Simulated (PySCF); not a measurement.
Gas-phase reaction: 2 ZnCl2 + 3 CF3 → 2 ZnF2 + C2F5 + CCl4

Computed with PySCF and rigid-rotor harmonic-oscillator thermochemistry at 1 bar. † marks an energy on the PBE0/def2-TZVP geometry and frequencies; other levels use their own. CCSD(T) freezes the core. 6-31G* has spherical d functions here. Open shells (unrestricted): CF3 (multiplicity 2), C2F5 (multiplicity 2); the rest are closed-shell singlets. B3LYP is the form with VWN-RPA correlation. Zn: all electrons, no relativistic terms. C2F5: computed as isolated molecules; such fragments, hydroxides, amides, oligomers or adducts are transient or little studied in the gas. CCSD(T) isn't extrapolated to the basis-set limit.

B3LYP/6-31G* gives ΔH°(298 K) = -32 kJ.

**Question.** What do CCSD(T)/def2-SVP†, r2SCAN/def2-TZVP†, B3LYP/def2-TZVP† give?

**Answer.** CCSD(T)/def2-SVP†: 14 kJ; r2SCAN/def2-TZVP†: 12 kJ; B3LYP/def2-TZVP†: 8 kJ. For scale, ΔH°(298 K) is -32 kJ at this level, -37 kJ at ωB97M-V/def2-TZVP†, and runs from -78 to 212 kJ over the 18 levels computed († marks an energy on the PBE0/def2-TZVP geometry).
